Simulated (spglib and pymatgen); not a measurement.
An unreduced description of a crystal follows.

```xyz
9
Lattice="-5.9453 1.1442 27.8051 4.0589 1.8068 -8.8138 -3.7183 -1.3595 -1.0404" Properties=species:S:1:pos:R:3 pbc="T T T"
Fe    -1.2192     1.2130     7.8565
Fe    -8.0804     0.2020    25.6457
Nd    -4.1314     0.8323    10.7092
Nd    -2.0252     0.2342     3.9633
O     -3.5363    -0.5444     2.3284
O     -3.0783     0.5333     7.3363
O     -2.6204     1.6109    12.3442
Se    -1.6046     2.5301    15.5656
Se    -0.8337    -0.1041     0.1473
```

Problem. Determine the space group and list the independent atoms.

Solution. Tetragonal, point group 4/mmm, Pearson symbol tI18; the primitive cell holds 9 atoms. Sites, in one of the equivalent choices of origin:

Space group I4/mmm (No. 139); a = 4.0935 Å, b = 4.0935 Å, c = 18.8727 Å, α = 90.00°, β = 90.00°, γ = 90.00°

```csv
atom,site,symmetry,x,y,z
Nd,4e,4mm,0.0000,0.0000,0.3121
Fe,4c,mmm.,0.0000,0.5000,0.0000
Se,4e,4mm,0.0000,0.0000,0.0995
O,4d,-4m2,0.0000,0.5000,0.2500
O,2b,4/mmm,0.0000,0.0000,0.5000
```

Coordinates from mp-1078182 of the Materials Project (computed, not measured). Analysis: spglib and pymatgen, 0.01 Å.
